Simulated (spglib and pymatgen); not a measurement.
Here is the system:

```cif
data_Ag2Bi2P4Se12
_chemical_formula_sum 'Ag2 Bi2 P4 Se12'
_space_group_name_H-M_alt 'P 1'
_space_group_IT_number 1
_cell_length_a 14.86164
_cell_length_b 14.86164
_cell_length_c 14.86164
_cell_angle_alpha 26.272
_cell_angle_beta 26.272
_cell_angle_gamma 26.272
loop_
_space_group_symop_operation_xyz
  'x, y, z'
loop_
_atom_site_label
_atom_site_type_symbol
_atom_site_fract_x
_atom_site_fract_y
_atom_site_fract_z
_atom_site_occupancy
Ag1 Ag 0.59413 0.59413 0.59413 1
Ag2 Ag 0.40587 0.40587 0.40587 1
Bi1 Bi 0.08737 0.08737 0.08737 1
Bi2 Bi 0.91263 0.91263 0.91263 1
P1 P 0.72418 0.72418 0.72418 1
P2 P 0.27582 0.27582 0.27582 1
P3 P 0.77737 0.77737 0.77737 1
P4 P 0.22263 0.22263 0.22263 1
Se1 Se 0.75158 0.12402 0.49858 1
Se2 Se 0.24842 0.87598 0.50142 1
Se3 Se 0.49858 0.75158 0.12402 1
Se4 Se 0.50142 0.24842 0.87598 1
Se5 Se 0.12402 0.49858 0.75158 1
Se6 Se 0.87598 0.50142 0.24842 1
Se7 Se 0.73009 0.38542 0.00778 1
Se8 Se 0.26991 0.61458 0.99222 1
Se9 Se 0.00778 0.73009 0.38542 1
Se10 Se 0.99222 0.26991 0.61458 1
Se11 Se 0.38542 0.00778 0.73009 1
Se12 Se 0.61458 0.99222 0.26991 1
```

Find the space group, the conventional cell and the occupied Wyckoff positions.

Trigonal, point group -3, Pearson symbol hR20; the primitive cell holds 20 atoms. Sites, in one of the equivalent choices of origin:

Space group R-3, hexagonal axes (No. 148); a = b = 6.755 Å, c = 43.022 Å, α = β = 90.00°, γ = 120.00°

```json
[
 {"atom": "Ag", "site": "6c", "symmetry": "3.", "x": "0.0000", "y": "0.0000", "z": "0.4059"},
 {"atom": "Bi", "site": "6c", "symmetry": "3.", "x": "0.0000", "y": "0.0000", "z": "0.0874"},
 {"atom": "P", "site": "6c", "symmetry": "3.", "x": "0.0000", "y": "0.0000", "z": "0.2758"},
 {"atom": "P", "site": "6c", "symmetry": "3.", "x": "0.0000", "y": "0.0000", "z": "0.2226"},
 {"atom": "Se", "site": "18f", "symmetry": "1", "x": "0.0398", "y": "0.3326", "z": "0.2086"},
 {"atom": "Se", "site": "18f", "symmetry": "1", "x": "0.3443", "y": "0.0333", "z": "0.0411"}
]
```

The structure is the DFT-relaxed one (GGA, GGA+U or r2SCAN) of Materials Project entry mp-569126. Analysis: spglib and pymatgen, 0.01 Å.
